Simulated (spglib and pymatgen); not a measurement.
# Li₃Zn in I4/mmm

Space group I4/mmm (No. 139); a = 4.2836 Å, b = 4.2836 Å, c = 6.9636 Å, α = 90.00°, β = 90.00°, γ = 90.00°

```csv
atom,site,symmetry,x,y,z
Li,4d,-4m2,0.0000,0.5000,0.2500
Li,2b,4/mmm,0.0000,0.0000,0.5000
Zn,2a,4/mmm,0.0000,0.0000,0.0000
```

### Question
Describe the stacking of atomic layers parallel to (110) and the surface mesh of an ideal cut.

### Answer
Surface mesh 4.615 Å × 4.615 Å, angle 98.0°, area 21.09 Å². The stacking repeats (up to a lateral shift) every 3.029 Å. Layers (atoms within 0.1 Å grouped), per mesh:

```json
[
 {"layer": "1", "height (Å)": "0.00", "atoms": "Li2", "gap to next (Å)": "1.51"},
 {"layer": "2", "height (Å)": "1.51", "atoms": "Li Zn", "gap to next (Å)": "1.51"}
]
```

Structure: Materials Project mp-976414, relaxed with DFT. Worked out with spglib and pymatgen to 0.01 Å.
